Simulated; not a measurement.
# CsLaS2 (R-3m): the host for defect calculations

Aim: the runs on the perfect crystal CsLaS2 (R-3m) that a defect calculation needs first.

Calculated with an electronic-structure code; plane-wave PAW DFT, PBEsol; relaxation of the defect-free supercell from random displacements, a test of the host's stability; PAW set soft_1.

## 1. The structure

Symmetry: R-3m, No. 166, trigonal system. The conventional cell has a = 4.285 Å, b = 4.285 Å, c = 23.779 Å, α = 90.00°, β = 90.00°, γ = 120.00°. Nearest to Cs lie 6 S at 3.50 Å. La has 6 S at 2.89 Å nearest. S has 3 La at 2.89 Å and 3 Cs at 3.50 Å nearest. Farther neighbours and most contacts between anions are not listed.

## 2. Defect free supercell relaxed from displaced atoms

The input displaces the atoms at random before the relaxation, so that it can leave a symmetric saddle if there is one.

The input, pristine.rattled/input.yaml:

```yaml
crystal:
  lattice:
    - [-4.2849982213, 7.4218346296, 0.0]
    - [-12.8549946638, 0.0, 0.0]
    - [-2.1424991106, 1.2369724383, 7.9263427621]
  atoms:
    - { symbol: Cs, position: [0.0, 0.0, 0.0] }
    - { symbol: La, position: [0.25, 0.1666666667, 0.5] }
    - { symbol: S, position: [0.3852573348, 0.2568382232, 0.6884559909] }
    - { symbol: S, position: [0.1147426652, 0.0764951101, 0.3115440091] }
    - { symbol: Cs, position: [0.0, 0.3333333333, 0.0] }
    - { symbol: La, position: [0.25, 0.5, 0.5] }
    - { symbol: S, position: [0.3852573348, 0.5901715566, 0.6884559909] }
    - { symbol: S, position: [0.1147426652, 0.4098284434, 0.3115440091] }
    - { symbol: Cs, position: [0.0, 0.6666666667, 0.0] }
    - { symbol: La, position: [0.25, 0.8333333333, 0.5] }
    - { symbol: S, position: [0.3852573348, 0.9235048899, 0.6884559909] }
    - { symbol: S, position: [0.1147426652, 0.7431617768, 0.3115440091] }
    - { symbol: Cs, position: [0.5, 0.0, 0.0] }
    - { symbol: La, position: [0.75, 0.1666666667, 0.5] }
    - { symbol: S, position: [0.8852573348, 0.2568382232, 0.6884559909] }
    - { symbol: S, position: [0.6147426652, 0.0764951101, 0.3115440091] }
    - { symbol: Cs, position: [0.5, 0.3333333333, 0.0] }
    - { symbol: La, position: [0.75, 0.5, 0.5] }
    - { symbol: S, position: [0.8852573348, 0.5901715566, 0.6884559909] }
    - { symbol: S, position: [0.6147426652, 0.4098284434, 0.3115440091] }
    - { symbol: Cs, position: [0.5, 0.6666666667, 0.0] }
    - { symbol: La, position: [0.75, 0.8333333333, 0.5] }
    - { symbol: S, position: [0.8852573348, 0.9235048899, 0.6884559909] }
    - { symbol: S, position: [0.6147426652, 0.7431617768, 0.3115440091] }
basis:
  ecutwfc: 420
  xc_grid: 2
hamiltonian:
  xc: pbesol
  pseudopotentials: { kind: paw, paw: { folder: soft_1 }, xc_functional: pbe }
kpoints:
  mp_grid: { grid: [1, 1, 1], shift: [0.25, 0.25, 0.25] }
scf:
  occupations: { method: fermi_dirac, width: 0.01 }
  max_iter: 80
output:
  forces: true
relax:
  f_tol: 0.01
  max_steps: 120
  random_displacement: { amplitude: 0.08, seed: 5493 }
checkpoint:
  write: "../pristine.rattled.run"
  compress: false
  write_wavefunctions: false
  write_every: 100000
```

Command:

```sh
$ dft run input.yaml --threads 4 --pin off --max-ram 7536MiB --backend cpu --events-out ev --progress --plain --runs-dir out
```

Numbers of over 12 decimals in the logs are rounded to 6 here.

Log:

```text
[... repeated set-up lines and file paths are left out, and long positions are rounded to six places ...]
Engine: dft, aarch64-unknown-linux-gnu
Pseudopotentials: kind: paw
Pseudopotential: Cs, paw, valence charge 9, recommended cutoff 420 eV (normal), soft_1/Cs.paw
Pseudopotential: La, paw, valence charge 11, recommended cutoff 420 eV (normal), soft_1/La.paw
Pseudopotential: S, paw, valence charge 6, recommended cutoff 420 eV (normal), soft_1/S.paw
Functional definition: PBEsol
  exchange = pbesol_x
  correlation = pbesol_c
Crystal: 24 atoms, lattice volume = 756.234 Å³
Basis set: ecut = 420 eV, 14809 PW (Γ), exchange–correlation on 120×180×120 points (8 copies of the dense FFT grid, shifted against one another)
Bands: 120, of which v1, the nominal top of the filled ones, is band 96 counted from 1 (95 counted from 0)
Symmetry: 1 space group operations
k-points: 1
Non-local potential: Cs, projectors of the file, l = 0: 3, l = 1: 2, l = 2: 2, l = 3: 2
Non-local potential: La, projectors of the file, l = 0: 3, l = 1: 2, l = 2: 2, l = 3: 3
Non-local potential: S, projectors of the file, l = 0: 2, l = 1: 2, l = 2: 1
PAW form: soft (Blöchl's): semilocal exchange-correlation on the pseudo side does not see the compensation charge
PAW frozen core: Cs, regenerated for the run's functional, and the local potential with it (the file was generated under x = pbe(κ = 0.804, μ = 0.219515), c = pbe(β = 0.066725))
PAW frozen core: La, regenerated for the run's functional, and the local potential with it (the file was generated under x = pbe(κ = 0.804, μ = 0.219515), c = pbe(β = 0.066725))
PAW frozen core: S, regenerated for the run's functional, and the local potential with it (the file was generated under x = pbe(κ = 0.804, μ = 0.219515), c = pbe(β = 0.066725))
PAW one-centre angular grid: Cs, 194 points (default); XC on 64 Gauss nodes
PAW one-centre angular grid: La, 590 points (default); XC on 64 Gauss nodes
PAW one-centre angular grid: S, 110 points (default); XC on 64 Gauss nodes
Initial density: superposition of atomic densities (chi_scale 0.1, normalization cell, long waves kept (reshape's long-wave potential 0.10 eV rms))
Initial wavefunctions: pseudopotential atomic-orbital guess
Functional: x = pbesol(κ = 0.804, μ = 0.123457), c = pbesol(β = 0.046)
SCF iter   1: F=—  HF=-81149.211671 eV  |F-HF|=—  |Δ(HF+E_count)|=         —  Δρ=2.18e-2  dr2=4.75e0  ethr=3.10e-3  ⟨swp⟩=9.0  Hψ=620  notcnv=0
preconditioner: auto → Resta (q_TF=auto, 2.171 Å⁻¹)  ε∞=4.2  [insulator: Δε(μ)=2.573 eV  Ē_g=9.825 eV  σ=0.010 eV  W_gap=1.00  n_scr=130 (ndim 8)  ℏωp=17.5 eV  f_vac=0.000  D(μ)=0.00/eV (n_scr^D=0)  ε∞_Penn≈4.2]
SCF iter   2: F=—  HF=-81148.349427 eV  |F-HF|=—  |Δ(HF+E_count)|=   8.62e-1  Δρ=1.12e-2  dr2=1.09e0  ethr=2.47e-3  ⟨swp⟩=7.0  Hψ=195  notcnv=0  defer=18
SCF iter   3: F=—  HF=-81148.293903 eV  |F-HF|=—  |Δ(HF+E_count)|=   5.55e-2  Δρ=3.95e-3  dr2=1.60e-1  ethr=5.69e-4  ⟨swp⟩=6.0  Hψ=242  notcnv=0  defer=18
SCF iter   4: F=—  HF=-81148.340352 eV  |F-HF|=—  |Δ(HF+E_count)|=   4.64e-2  Δρ=8.39e-4  dr2=7.97e-3  ethr=8.31e-5  ⟨swp⟩=6.0  Hψ=206  notcnv=0  defer=18
SCF iter   5: F=—  HF=-81148.349573 eV  |F-HF|=—  |Δ(HF+E_count)|=   9.22e-3  Δρ=2.09e-4  dr2=4.19e-4  ethr=4.15e-6  ⟨swp⟩=5.0  Hψ=172  notcnv=0  defer=18
SCF iter   6: F=—  HF=-81148.350228 eV  |F-HF|=—  |Δ(HF+E_count)|=   6.55e-4  Δρ=6.14e-5  dr2=5.77e-5  ethr=2.18e-7  ⟨swp⟩=2.0  Hψ=222  notcnv=0  defer=18
SCF iter   7: F=—  HF=-81148.350265 eV  |F-HF|=—  |Δ(HF+E_count)|=   3.71e-5  Δρ=2.18e-5  dr2=8.26e-6  ethr=3.00e-8  ⟨swp⟩=2.0  Hψ=168  notcnv=0  defer=18
SCF iter   8: F=-81148.350269 eV  HF=-81148.350269 eV  |F-HF|=8.97e-8  |Δ(HF+E_count)|=   3.83e-6  Δρ=7.74e-6  dr2=8.03e-7  ethr=1.30e-9  ⟨swp⟩=5.0  Hψ=445  notcnv=0
SCF 1 converged in 8 iterations: F = -81148.350269 eV  dr2 = 8.03e-7
  greatest PAW one-centre occupation: 0.971 electrons in one spin orbital (limit 2), on the La atom at site 1 (counted from 0), in its partial waves of l = 0
relax step   1: F+E_penalty+E_count = -81148.35026862 eV  Δ(F+E_penalty+E_count) = +0.000e0 eV  max|allowed force component| = 8.582e-1 eV/Å  Δτ_max = 0.0000 Å  (8 SCF iters, dr2 threshold 2.50e-6 eV, accepted)
[... the SCF cycles and remarks between the steps are left out from here to the last step ...]
relax step   2: F+E_penalty+E_count = -81148.52313569 eV  Δ(F+E_penalty+E_count) = -1.729e-1 eV  max|allowed force component| = 9.440e-1 eV/Å  Δτ_max = 0.1949 Å  (6 SCF iters, dr2 threshold 4.60e-5 eV, accepted)
relax step   3: F+E_penalty+E_count = -81148.71422137 eV  Δ(F+E_penalty+E_count) = -1.911e-1 eV  max|allowed force component| = 2.765e-2 eV/Å  Δτ_max = 0.1047 Å  (5 SCF iters, dr2 threshold 5.57e-5 eV, accepted)
relax step   4: F+E_penalty+E_count = -81148.71422371 eV  Δ(F+E_penalty+E_count) = -2.344e-6 eV  max|allowed force component| = 2.775e-2 eV/Å  Δτ_max = 0.0000 Å  (4 SCF iters, accepted)
relax step   5: F+E_penalty+E_count = -81148.71280838 eV  Δ(F+E_penalty+E_count) = +1.415e-3 eV  max|allowed force component| = 4.270e-2 eV/Å  Δτ_max = 0.0210 Å  (6 SCF iters, rejected (line search))
SCF iter   1: F=—  HF=-81148.715582 eV  |F-HF|=—  |Δ(HF+E_count)|=         —  Δρ=2.81e-4  dr2=9.31e-4  ethr=5.07e-6  ⟨swp⟩=4.0  Hψ=322  notcnv=0  defer=18
SCF iter   2: F=—  HF=-81148.715413 eV  |F-HF|=—  |Δ(HF+E_count)|=   1.69e-4  Δρ=1.66e-4  dr2=2.95e-4  ethr=4.85e-7  ⟨swp⟩=1.0  Hψ=138  notcnv=0  defer=18
SCF iter   3: F=—  HF=-81148.715372 eV  |F-HF|=—  |Δ(HF+E_count)|=   4.07e-5  Δρ=2.81e-5  dr2=5.63e-6  ethr=1.54e-7  ⟨swp⟩=3.0  Hψ=180  notcnv=0  defer=18
SCF iter   4: F=—  HF=-81148.715322 eV  |F-HF|=—  |Δ(HF+E_count)|=   5.02e-5  Δρ=8.25e-6  dr2=1.13e-6  ethr=2.93e-9  ⟨swp⟩=2.0  Hψ=168  notcnv=0  defer=18
SCF iter   5: F=-81148.715322 eV  HF=-81148.715322 eV  |F-HF|=2.17e-8  |Δ(HF+E_count)|=   9.21e-8  Δρ=2.69e-6  dr2=9.44e-8  ethr=5.21e-11  ⟨swp⟩=3.0  Hψ=478  notcnv=0
SCF 6 converged in 5 iterations: F = -81148.715322 eV  dr2 = 9.44e-8
relax step   6: F+E_penalty+E_count = -81148.71532194 eV  Δ(F+E_penalty+E_count) = -1.098e-3 eV  max|allowed force component| = 8.759e-3 eV/Å  Δτ_max = 0.0104 Å  (5 SCF iters, accepted)
SCF converged after 5 iterations
Free energy (F): -81148.715322 eV
Harris-Foulkes:  -81148.715322 eV  (|F-HF|=2.17e-8)
Internal energy: -81148.715322 eV  (E = F + TS)
E sigma→0 (E₀):  -81148.715322 eV
Fermi energy:    7.108877 eV
--- Per-component energies (eV) ---
  E_band       = -605.775581
  E_kinetic    = 3254.639864
  E_local      = -5612.978097  (includes V_loc(G=0)·N_el)
  E_nonlocal   = 1094.743834
  E_hartree    = 1986.949162
  E_xc         = -2985.957841
  E_vxc        = -2697.164431  (∫ρ·V_xc dr)
  E_paw        = -68948.393322  (= ΣΔE_a)
  E_vpaw       = -618.912700  (= ΣTr[D̂ρ^β])
  E_aug_tail   = -0.000026  (compensation charges beyond the density's cutoff)
  E_ewald      = -9940.341490
  E_core_change = 2.622594  (= ΣΔE_core)
  E_smearing   = -0.000000  (= −TS)
  E_closure    = 0.000000  (closes the sum)
  Σ components = -81148.715322   (vs F -81148.715322, Δ=0.00e0)
--- Forces (eV/Å), atoms counted from 1 ---
  atom   1  Cs     0.00020773     0.00201991    -0.00182091
  atom   2  La     0.00119610    -0.00214258     0.00007779
  atom   3  S      0.00203920     0.00200419    -0.00247643
  atom   4  S     -0.00506896    -0.00565757     0.00322605
  atom   5  Cs     0.00327310     0.00230615    -0.00026152
  atom   6  La     0.00827122    -0.00010008     0.00562570
  atom   7  S      0.00059645    -0.00231756    -0.00117274
  atom   8  S     -0.00277127     0.00030600     0.00265074
  atom   9  Cs    -0.00045201    -0.00257890     0.00043551
  atom  10  La     0.00315567     0.00150961    -0.00299103
  atom  11  S     -0.00270942    -0.00178516     0.00143803
  atom  12  S     -0.00473718    -0.00583734    -0.00117745
  atom  13  Cs     0.00016500     0.00147363    -0.00078824
  atom  14  La     0.00272324     0.00501752    -0.00255305
  atom  15  S     -0.00142888     0.00115942    -0.00316101
  atom  16  S     -0.00633535    -0.00393569     0.00141984
  atom  17  Cs    -0.00042549     0.00026227     0.00014885
  atom  18  La     0.00304507     0.00683996     0.00438796
  atom  19  S     -0.00055120    -0.00293747    -0.00025771
  atom  20  S     -0.00504143    -0.00479443     0.00131544
  atom  21  Cs     0.00153100     0.00144366    -0.00160005
  atom  22  La     0.00179227     0.00875819    -0.00198809
  atom  23  S      0.00262338     0.00212279    -0.00151293
  atom  24  S     -0.00112080    -0.00315946     0.00104207
  max |Σ_I F_I| component: 2.29e-5 eV/Å
--- Relaxed structure (6 steps of the walk, 5 accepted, 0 SCFs on fresh bases) ---
  F+E_penalty+E_count = -81148.71532194 eV   max|allowed force component| = 8.759e-3 eV/Å
  atoms:
    - { symbol: Cs, position: [-0.001267, 0.001072, 0.000482] }
    - { symbol: La, position: [0.249008, 0.167645, 0.500295] }
    - { symbol: S, position: [0.385244, 0.256395, 0.689023] }
    - { symbol: S, position: [0.112854, 0.078781, 0.311555] }
    - { symbol: Cs, position: [-0.001205, 0.334557, 0.000195] }
    - { symbol: La, position: [0.249131, 0.501069, 0.500030] }
    - { symbol: S, position: [0.385567, 0.589574, 0.689000] }
    - { symbol: S, position: [0.112811, 0.412190, 0.311397] }
    - { symbol: Cs, position: [-0.000650, 0.667541, 0.000202] }
    - { symbol: La, position: [0.248937, 0.834340, 0.500439] }
    - { symbol: S, position: [0.385375, 0.922907, 0.689095] }
    - { symbol: S, position: [0.112878, 0.745497, 0.311627] }
    - { symbol: Cs, position: [0.498736, 0.001068, 0.000378] }
    - { symbol: La, position: [0.748916, 0.167664, 0.500386] }
    - { symbol: S, position: [0.885326, 0.256295, 0.689059] }
    - { symbol: S, position: [0.612816, 0.078739, 0.311611] }
    - { symbol: Cs, position: [0.499059, 0.334225, 0.000203] }
    - { symbol: La, position: [0.749027, 0.501038, 0.500100] }
    - { symbol: S, position: [0.885580, 0.589556, 0.688918] }
    - { symbol: S, position: [0.612973, 0.412089, 0.311399] }
    - { symbol: Cs, position: [0.498972, 0.667772, 0.000341] }
    - { symbol: La, position: [0.748879, 0.834321, 0.500414] }
    - { symbol: S, position: [0.885230, 0.923033, 0.689179] }
    - { symbol: S, position: [0.612790, 0.745586, 0.311529] }
```

It took 40 s on 4 threads of Arm Neoverse N1, shared host; peak memory 0.94 GiB.

Step by step:

```
step  energy less that of the first step (eV)  largest force component (eV/Å)
   1                                   0.0000                          0.8582
   2                                  -0.1729                          0.9440
   3                                  -0.3640                          0.0276
   4                                  -0.3640                          0.0278
   5                                  -0.3625                          0.0427
   6                                  -0.3651                          0.0088
```

Relaxation step 5 was tried and not accepted.

The atoms that moved most (Å, from the sites as typed, ahead of the random displacement, the mean shift of all atoms taken out):

```
atom      dx      dy      dz  length
 S19   0.014   0.010   0.001   0.017
  S7   0.014   0.010   0.002   0.017
 S11   0.015   0.008   0.003   0.017
 S15   0.014   0.008   0.003   0.016
 S24  -0.014  -0.008  -0.002   0.016
 S23   0.013   0.007   0.003   0.016
  S8  -0.013  -0.008  -0.003   0.015
  S3   0.013   0.007   0.002   0.015
```

Final coordinates:

```xyz
24
Lattice="-4.2850 7.4218 0.0000 -12.8550 0.0000 0.0000 -2.1425 1.2370 7.9263" Properties=species:S:1:pos:R:3 pbc="T T T"
Cs   -0.0094   -0.0088    0.0038
La   -4.2940    2.4669    3.9655
S    -6.4230    3.7115    5.4614
S    -2.1638    1.2230    2.4695
Cs   -4.2960   -0.0087    0.0015
La   -8.5801    2.4675    3.9634
S   -10.7073    3.7139    5.4612
S    -6.4493    1.2225    2.4682
Cs   -8.5789   -0.0046    0.0016
La  -12.8643    2.4666    3.9667
S   -14.9917    3.7126    5.4620
S   -10.7347    1.2232    2.4701
Cs   -2.1516    3.7020    0.0030
La   -6.4365    6.1773    3.9662
S    -8.5646    7.4231    5.4617
S    -4.3057    4.9337    2.4699
Cs   -6.4354    3.7042    0.0016
La  -10.7219    6.1778    3.9640
S   -12.8495    7.4248    5.4606
S    -8.5912    4.9346    2.4683
Cs  -10.7230    3.7037    0.0027
La  -15.0063    6.1771    3.9665
S   -17.1354    7.4225    5.4627
S   -12.8778    4.9334    2.4693
```

The relaxation ends 15 meV an atom lower than the displaced start, with a largest force component of 0.0088 eV/Å.

## 3. What came out

```yaml
symmetric_supercell_less_the_displaced_and_relaxed_one: 0.000 eV
```

**Reading.** The energy fell by 0.365 eV from the randomly displaced start; against the sites as typed, S19 ends farthest off, by 0.02 Å, once the mean shift is taken out. The displaced cell ends within 0.01 eV of the symmetric one, so no lower structure shows in this supercell. All at zero temperature.

[Logs are printed without paths, hosts, clocks, repeated set-up lines and the standing remarks that a program may print on its own settings, such as how far it seeks lower states.]

[Hosts, paths, dates, database ids (printed as entryN), source tags and the programs' standing remarks are cut or masked in the printed files.]

[Runs of the host that timed out are not shown.]

[For some hosts the program warned that the k-mesh of the response run may be too coarse for force constants and the static dielectric constant; such warnings are not always shown.]
